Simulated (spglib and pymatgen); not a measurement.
PrB$_{2}$Rh$_{2}$C: one structure

The cell below is in an arbitrary setting: basis, origin, orientation and order of atoms are not standard.

```cif
data_CB2PrRh2
_chemical_formula_sum 'B2 C1 Pr1 Rh2'
_space_group_name_H-M_alt 'P 1'
_space_group_IT_number 1
_cell_length_a 15.66306
_cell_length_b 10.99187
_cell_length_c 3.89257
_cell_angle_alpha 69.260
_cell_angle_beta 97.138
_cell_angle_gamma 164.719
loop_
_space_group_symop_operation_xyz
  'x, y, z'
loop_
_atom_site_label
_atom_site_type_symbol
_atom_site_fract_x
_atom_site_fract_y
_atom_site_fract_z
_atom_site_occupancy
B1 B 0.82623 0.75390 0.01102 1
B2 B 0.82623 0.04598 0.71894 1
C1 C 0.82623 0.89994 0.86498 1
Pr1 Pr 0.82623 0.39994 0.36498 1
Rh1 Rh 0.82623 0.64994 0.61498 1
Rh2 Rh 0.82623 0.14994 0.11498 1
```

Q: Find the space group, the conventional cell and the occupied Wyckoff positions.

A: Tetragonal, point group 4/mmm, Pearson symbol tI12; the primitive cell holds 6 atoms. Sites, in one of the equivalent choices of origin:

Space group I4/mmm (No. 139); a = b = 3.893 Å, c = 10.280 Å, α = β = γ = 90.00°

| atom | site | symmetry | x | y | z |
|---|---|---|---|---|---|
| Pr | 2a | 4/mmm | 0.0000 | 0.0000 | 0.0000 |
| B | 4e | 4mm | 0.0000 | 0.0000 | 0.3540 |
| Rh | 4d | -4m2 | 0.0000 | 0.5000 | 0.2500 |
| C | 2b | 4/mmm | 0.0000 | 0.0000 | 0.5000 |

The structure is the DFT-relaxed one (GGA, GGA+U or r2SCAN) of Materials Project entry mp-568924. (spglib and pymatgen; tolerance 0.01 Å.)
